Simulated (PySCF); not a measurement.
F3Si, charge +1, singlet, at a GFN2-xTB geometry (a state made from the parent by changing its charge). Base run: DF-PBE0/6-311++G** run with PySCF.

Input for PySCF:
```python
from pyscf import gto, scf, dft
import numpy

mol = gto.M(
    atom='''
F     1.531045   -0.000161    0.063267
Si   -0.000000   -0.000000    0.000000
F    -0.767195    1.326411    0.012203
F    -0.763851   -1.326250   -0.075470
''',
    basis='6-311++g**',
    charge=1,
    spin=0,
    verbose=4,
)
print('smallest overlap eigenvalue', numpy.linalg.eigvalsh(mol.intor('int1e_ovlp'))[0])

mf = dft.RKS(mol)
mf.xc = 'pbe0'
mf = mf.density_fit(auxbasis='def2-universal-jkfit')
mf.kernel()
mf.analyze()
```

The base run was repeated with changes; each row names its change, and settings that it needs were set with it.

```json
[
 {"change": "base", "ΔE vs base (mEh)": "0.000", "basis functions": "96", "orbitals kept": "96", "SCF cycles": "8", "outcome": "converged"},
 {"change": "remove_linear_dep_ threshold = 1e-8", "ΔE vs base (mEh)": "0.000", "basis functions": "96", "orbitals kept": "96", "SCF cycles": "8", "outcome": "converged"},
 {"change": "remove_linear_dep_ threshold = 1e-6", "ΔE vs base (mEh)": "0.000", "basis functions": "96", "orbitals kept": "96", "SCF cycles": "8", "outcome": "converged"},
 {"change": "remove_linear_dep_ threshold = 1e-5", "ΔE vs base (mEh)": "0.000", "basis functions": "96", "orbitals kept": "96", "SCF cycles": "8", "outcome": "converged"},
 {"change": "remove_linear_dep_ threshold = 1e-2", "ΔE vs base (mEh)": "-", "basis functions": "96", "orbitals kept": "-", "SCF cycles": "50", "outcome": "not converged"},
 {"change": "cart = on", "ΔE vs base (mEh)": "-2.368", "basis functions": "100", "orbitals kept": "100", "SCF cycles": "8", "outcome": "converged"},
 {"change": "uncontracted = on (with basis='unc-6-311++g**')", "ΔE vs base (mEh)": "-8.059", "basis functions": "153", "orbitals kept": "153", "SCF cycles": "8", "outcome": "converged"},
 {"change": "remove_linear_dep_ threshold = 1e-4", "ΔE vs base (mEh)": "0.000", "basis functions": "96", "orbitals kept": "96", "SCF cycles": "8", "outcome": "converged"},
 {"change": "remove_linear_dep_ threshold = 1e-3", "ΔE vs base (mEh)": "0.000", "basis functions": "96", "orbitals kept": "96", "SCF cycles": "8", "outcome": "converged"}
]
```
